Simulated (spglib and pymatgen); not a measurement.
## K2TaNbO6 structure problem

An unreduced description of a crystal follows.

```yaml
crystal:
  lattice:
    - [-5.80317, 3.73713, -4.21743]
    - [1.45220, -2.99454, -4.65174]
    - [0.32025, -2.41851, 5.17330]
  atoms:
    - { symbol: K, position: [0.30225, 0.57589, 0.51372] }
    - { symbol: K, position: [0.80225, 0.57589, 0.51372] }
    - { symbol: Nb, position: [0.55225, 0.07589, 0.51372] }
    - { symbol: O, position: [0.80322, 0.07589, 0.51372] }
    - { symbol: O, position: [0.80322, 0.07589, 0.01566] }
    - { symbol: O, position: [0.30128, 0.57395, 0.01178] }
    - { symbol: O, position: [0.80322, 0.57783, 0.01566] }
    - { symbol: O, position: [0.30128, 0.07589, 0.01178] }
    - { symbol: O, position: [0.30128, 0.07589, 0.51372] }
    - { symbol: Ta, position: [0.05225, 0.07589, 0.51372] }
```

Problem. Find the space group, the conventional cell and the occupied Wyckoff positions.

Solution. Cubic, point group m-3m, Pearson symbol cF40; the primitive cell holds 10 atoms. Sites, in one of the equivalent choices of origin:

Space group Fm-3m (No. 225); a = 8.089 Å, b = 8.089 Å, c = 8.089 Å, α = 90.00°, β = 90.00°, γ = 90.00°

| atom | site | symmetry | x | y | z |
|---|---|---|---|---|---|
| K | 8c | -43m | 0.2500 | 0.2500 | 0.2500 |
| Ta | 4b | m-3m | 0.5000 | 0.5000 | 0.5000 |
| Nb | 4a | m-3m | 0.0000 | 0.0000 | 0.0000 |
| O | 24e | 4m.m | 0.0000 | 0.0000 | 0.2510 |

Coordinates from mp-1207114 of the Materials Project (computed, not measured). (spglib and pymatgen; tolerance 0.01 Å.)
